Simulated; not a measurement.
H4Si2, SMILES `[SiH2]=[SiH2]` (excited triplet) (charge 0, multiplicity 3). This triplet is an excited state, 1.08 eV above the relaxed singlet at the level composite: frozen-core CCSD(T) with HF/cc-pVQZ and the correlation energy extrapolated as X^-3 from cc-pVTZ and cc-pVQZ, plus CCSDT(Q) minus CCSD(T) in cc-pVDZ // B3LYP-D3(BJ)/def2-TZVP.

Z-matrix (Å, degrees):
```
Si
H 1 1.4847
H 1 1.4894 2 109.01
Si 1 2.3212 2 112.61 3 -130.58
H 4 1.4847 1 112.61 2 -162.77
H 4 1.4894 5 109.01 1 130.58
```
Charge 0, spin multiplicity 3.

Frozen-core energies in 6-31g from the program at a geometry from B3LYP-D3(BJ)/def2-TZVP; the HF reference has <S^2> = 2.01 and the T1 diagnostic is 0.010.

```json
[
 {"level": "HF", "energy (Ha)": "-580.00814"},
 {"level": "MP2", "energy (Ha)": "-580.09498"},
 {"level": "CCSD", "energy (Ha)": "-580.12700"}
]
```

Problem. Estimate the energies of CCSD(T), CCSDT, CCSDT(Q) and CCSDTQ, and give each level's difference from CCSDTQ.

Solution. 
```csv
level,energy (Ha),difference from CCSDTQ (mHa)
MP2,-580.09498,34.66
CCSD,-580.12700,2.64
CCSD(T),-580.12887,0.76
CCSDT,-580.12954,0.10
CCSDT(Q),-580.12962,0.02
CCSDTQ,-580.12964,0.00
```
